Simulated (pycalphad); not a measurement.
Computed with pycalphad from the COST 507 light-alloy database (1999), at 1 atm. The database dates from 1999; later assessments differ in places, in temperatures and in the compounds included. Phase fractions are per mole of atoms.

Give the equilibrium state of Zn-0.39Cu (at.%) at 400 K.

HCP_ZN, fraction 0.995, with 0.32 Cu at.%; HCP_A3, fraction 0.005, with 14.7 Cu at.%.

HCP_A3 is hcp; HCP_ZN is hcp (Zn). In Cu-Zn the hcp model also describes the ε phase near CuZn₄.
